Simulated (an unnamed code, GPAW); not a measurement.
# Cutoff, mesh and smearing for 2H-MoSSe under 2H-WS2, AA', part 2 of 2

Aim: the settings at which the work function of 2H-MoSSe under 2H-WS2, AA' stops moving. Where a layer proves gapped, the work function hangs on where the smearing puts the Fermi level, and the band edges take its place.

GPAW 26.7.0 and the unnamed code; unnamed-code plane waves; layer without images along its normal, relaxation of atoms and in-plane cell, with D3(BJ) dispersion (the session's first sound run).

So far, upper work function (eV): 4.84 in steps 3, 6 and 9.

**10. Scheme Fermi-Dirac, smearing 0.3 (continued)**

The electrostatic potential energy of an electron (without an applied field's), less the Fermi level, planar mean oscillates, so the rows of the table below give means over windows of 1 Å about each position, cut where the curve ends. Its maxima inside the range that stand out by 2 % of the span (Å: eV): 8.9: -5.66, 10.6: -6.62, 12.8: 4.00, 14.9: -7.13, 16.7: -7.10. Its minima: 8.0: -23.0, 9.7: -22.9, 11.3: -19.2, 14.2: -19.4, 15.7: -24.3, 17.3: -19.6.

Electrostatic potential energy of an electron (without an applied field's), less the Fermi level, planar mean against z; means over each step:

```csv
z (Å),"electrostatic potential energy of an electron (without an applied field's), less the Fermi level, planar mean (eV)"
0,4.51
1,4.42
2,4.42
3,4.42
4,4.42
5,4.41
6,4.21
7,0.357
8,-16.8
9,-9.76
10,-16.5
11,-13.1
12,-1.71
13,2.90
14,-12.3
15,-11.2
16,-18.4
17,-12.9
18,-2.99
19,4.51
20,4.88
21,4.89
22,4.90
23,4.90
24,4.90
25,4.86
```

The highest filled level lies 0.297 eV under the Fermi level, so the ionisation energy from the upper face is 4.896 + 0.297 = 5.193 eV, against 5.273 eV in the base run.

**11. All levels side by side**

The runs compared:

| no. | run | upper ionisation energy (eV) |
| --- | --- | --- |
| 1 | pw | 5.273 |
| 2 | cutoff 700 | 5.271 |
| 3 | k mesh 18×18 | 5.273 |
| 4 | scheme Fermi-Dirac, smearing 0.3 | 5.193 |

**12. Without the dipole layer**

The dipole layer is taken out and the cell repeats along the normal.

File run.py:

```python
import json
import numpy as np
from ase import Atoms
from gpaw import GPAW, PW

slab = Atoms(
    ['Se', 'Mo', 'S', 'S', 'W', 'S'],
    positions=[
        [-0.00000, 1.83861, 8.00000],
        [0.00000, -0.00000, 9.72054],
        [-0.00000, 1.83861, 11.26264],
        [0.00000, -0.00000, 14.19338],
        [-0.00000, 1.83861, 15.75820],
        [0.00000, -0.00000, 17.32464]],
    cell=[[3.18456, 0.0, -0.0], [-1.59228, 2.75791, -0.0], [-0.0, -0.0, 25.3246]],
    pbc=[True, True, True])

slab.calc = GPAW(mode=PW(400), xc='PBE', kpts={'size': (12, 12, 1), 'gamma': True},
                 occupations={'name': 'fermi-dirac', 'width': 0.05}, nbands='140%',
                 convergence={'density': 1e-05}, maxiter=200,
                 symmetry={'tolerance': 1e-3}, txt='slab.txt')
result = {}
energy = slab.get_potential_energy()
fermi = slab.calc.get_fermi_level()
v = slab.calc.get_electrostatic_potential().mean((0, 1)) - fermi
n = slab.calc.get_pseudo_density().mean((0, 1))
L = slab.cell[2, 2]
z = np.arange(len(v)) * L / len(v)
low, high = slab.positions[:, 2].min(), slab.positions[:, 2].max()
below, above = np.interp([low - 5.8, high + 5.8], z, v)
slopes = [np.interp(x, z, np.gradient(v, z)) for x in (low - 5.8, high + 5.8)]
eps = np.array([[slab.calc.get_eigenvalues(k, s) for k in range(len(slab.calc.get_ibz_k_points()))]
                for s in range(slab.calc.get_number_of_spins())]) - fermi
top, bottom = eps[eps < 0].max(), eps[eps > 0].min()
dipole = slab.get_dipole_moment()[2]
print(f'energy {energy:.4f} eV, Fermi level {fermi:.4f} eV, dipole {dipole:.5f} e A')
print(f'potential 5.8 A off the faces, from the Fermi level: lower {below:.4f} eV, upper {above:.4f} eV')
print(f'slope of the potential there: lower {slopes[0]:.5f}, upper {slopes[1]:.5f} eV/A')
print(f'nearest levels on the mesh: {top:.4f} and {bottom:.4f} eV')
print('magnetic moment', round(slab.get_magnetic_moment(), 3))
result.update(energy=energy, fermi=fermi, dipole=dipole, below=below, above=above, slopes=slopes, edges=[top, bottom],
              z=z.tolist(), v=v.tolist(), n=n.tolist(), positions=slab.positions.tolist(),
              forces=slab.get_forces(apply_constraint=False).tolist(), moments=slab.get_magnetic_moments().tolist())
json.dump(result, open('result.json', 'w'))
```

On the command line:

```sh
$ OMP_NUM_THREADS=1 OPENBLAS_NUM_THREADS=1 python run.py
```

The run finished. A setting was moved off its sound value on purpose, so it serves as a test and not as the result.

The fault put into the input: no dipole layer on a slab with a dipole, so the vacuum potential tilts and no work function is defined (dipole = false and pbc_z = true).

Side by side:

| quantity | this run | sound run | difference |
| --- | --- | --- | --- |
| dipole along the normal (e·Å) | -0.060326 | -0.035118 | -0.0252 |

One result that differs is the dipole along the normal, -0.0603 e·Å against -0.0351 e·Å.

**13. Side by side**

Results are gathered.

This step: comparison of work functions, dipole (GPAW 26.7.0).

Ladder, by row:

```csv
step,code,"work function, upper (eV)","work function, lower (eV)",dipole (e Å)
pw,GPAW,4.838,4.11,-0.03512
ecut200,GPAW,4.829,4.102,-0.03448
ecut300,GPAW,4.836,4.111,-0.03509
ecut700,GPAW,4.836,4.11,-0.03511
k4,GPAW,4.686,3.949,-0.03558
k7,GPAW,4.793,4.065,-0.03512
k18,GPAW,4.838,4.11,-0.03512
smear,GPAW,4.896,4.423,-0.02275
nodip,GPAW,-,-,-0.06033
```

**14. Summary of results**

| Quantity | Value |
| --- | --- |
| work function, upper and lower face (Fermi level placed in the gap by the smearing) | 4.838 and 4.110 eV |
| ionisation energy from the upper face (highest filled level on the mesh) | 5.27 eV |
| electron affinity from the upper face (lowest empty Kohn-Sham level on the mesh) | 4.31 eV |
| dipole along the normal | -0.0351 e Å |

**Reading.** With plane waves and PBE the ionisation energy from the upper face is 5.27 eV and the Kohn-Sham electron affinity 4.31 eV. The two faces differ by 0.73 eV, the step that the slab's dipole makes (e p/(ε0 A) gives 0.72 eV), so the dipole layer is needed. The levels nearest the Fermi level on the mesh lie 0.965 eV apart, so the slab is gapped there: the smearing puts the Fermi level inside the gap, and from either face the ionisation energy is the work function plus 0.44 eV. Both are Kohn-Sham levels on the mesh, and semilocal gaps are too small, so the affinity tends to come out too large and the ionisation energy too small. Work functions of a gapped slab move with the place of the Fermi level in the gap; over the runs without a planted fault the highest filled level on the mesh lies 5.19 (smear) to 5.27 eV (pw) under the upper vacuum level. The layers' spacing was relaxed with a D3(BJ) dispersion term, which the later single points do not need. With elements this heavy, spin-orbit coupling can move band edges by tenths of an eV. The two layers were forced onto one 1×1 cell, so each is strained from its own lattice constant, in some pairs by much; the numbers describe this forced stack. The layer's cell and atoms come from the relaxation; spin-orbit coupling and temperature are left out.

[Logs are printed without paths, hosts, clocks, repeated set-up lines and the standing remarks that a program may print on its own settings, such as how far it seeks lower states.]

[Hosts, paths, dates, database ids (printed as entryN), source tags and the programs' standing remarks are cut or masked in the printed files.]
